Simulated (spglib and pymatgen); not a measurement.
ScOF structure problem

ScOF: monoclinic, a = 5.2843 Å, b = 4.8830 Å, c = 5.7446 Å, α = 90.00°, β = 91.28°, γ = 90.00°.

Q: Compute d for (3 -1 -2) and (3 1 -1) and their interplanar angle.

A: d(3 -1 -2) = 1.448 Å, d(3 1 -1) = 1.601 Å, angle between normals 39.2°; both lie in the zone [1 -1 2].

Q: Compute d for (3 2 -1) and (1 -1 2) and their interplanar angle.

A: d(3 2 -1) = 1.392 Å, d(1 -1 2) = 2.225 Å, angle between normals 95.9°; both lie in the zone [3 -7 -5].

Q: Compute d for (122) and (131) and their interplanar angle.

A: d(122) = 1.747 Å, d(131) = 1.499 Å, angle between normals 23.5°; both lie in the zone [-4 1 1].

Structure: Materials Project mp-4662, relaxed with DFT. Analysis: spglib and pymatgen, 0.01 Å.
